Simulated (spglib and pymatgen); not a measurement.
## Be₁₇Nb₂: one structure

Be17Nb2: trigonal, a = 7.3810 Å, b = 7.3810 Å, c = 10.7451 Å, α = 90.00°, β = 90.00°, γ = 120.00°.

Q: Compute d for (-1 -1 2) and (121) and their interplanar angle.

A: d(-1 -1 2) = 3.042 Å, d(121) = 2.357 Å, angle between normals 131.7°; both lie in the zone [-5 3 -1].

Q: Compute d for (-1 0 3) and (3 -2 0) and their interplanar angle.

A: d(-1 0 3) = 3.125 Å, d(3 -2 0) = 2.416 Å, angle between normals 111.7°; both lie in the zone [692].

Q: Compute d for (3 -2 3) and (132) and their interplanar angle.

A: d(3 -2 3) = 2.003 Å, d(132) = 1.684 Å, angle between normals 77.5°; both lie in the zone [-13 -3 11].

Coordinates from mp-30441 of the Materials Project (computed, not measured). Analysis: spglib and pymatgen, 0.01 Å.
